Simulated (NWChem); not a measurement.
```json
[
 {"": "A", "SMILES": "[OH][Ge@@H]1[CH]=C[O]1", "formula": "C2H4GeO2", "geometry optimised at": "B3LYP/6-31G* (spherical d)"},
 {"": "B", "SMILES": "FC[Si@@](O)(F)N", "formula": "CH5F2NOSi", "geometry optimised at": "PBE0/def2-SVP"},
 {"": "C", "SMILES": "NC[Si](O)(F)F", "formula": "CH5F2NOSi", "geometry optimised at": "PBE0/def2-SVP"},
 {"": "D", "SMILES": "C=C1[O][GeH2][O]1", "formula": "C2H4GeO2", "geometry optimised at": "B3LYP/6-31G* (spherical d)"}
]
```

Q: Rank by dipole moment, lowest first, as NWChem gives it at B3LYP/def2-SVP. Flexible species stand in one conformer each, which need not be the lowest.

A: B (0.46 D), C (1.42 D), A (1.87 D), D (3.44 D)
